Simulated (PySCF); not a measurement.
Level of theory: B3LYP-D3(BJ)/def2-TZVP // PBE0-D4/def2-TZVP (PySCF). Gas-phase values, no solvent. One relaxed conformer stands for a flexible species; it need not be the lowest. B3LYP has the VWN-RPA correlation part, as in Gaussian. Delta-SCF ions had no search for a lower state. Excitations are Tamm–Dancoff values on a coarser integration grid. The basis has no diffuse functions, so Rydberg states are missing or too high.

Reference species (SMILES): `C(O)(N)=C=O` (neutral, multiplicity 1).

```
Property                                 Result
--------------------------------------  -------
HOMO–LUMO gap                           4.70 eV
S1–T1 gap (TDA)                         0.44 eV
vertical ionisation energy (Delta-SCF)  8.60 eV
```

After one change: the HOMO–LUMO gap rises by 1.17 eV; the S1–T1 gap (TDA) rises by 0.02 eV; the vertical ionisation energy (Delta-SCF) rises by 1.58 eV.

Problem. Which change was made? The new species is one of these.
(A) `O=C/N=C/O` (O–C–N–C torsion 34°, N–C–O–H torsion 2°)
(B) `N#COCO`
(C) `[H]/N=C/OC=O` (N–C–O–C torsion 180°, C–O–C–O torsion 0°)

Solution. A, `O=C/N=C/O` (O–C–N–C torsion 34°, N–C–O–H torsion 2°)
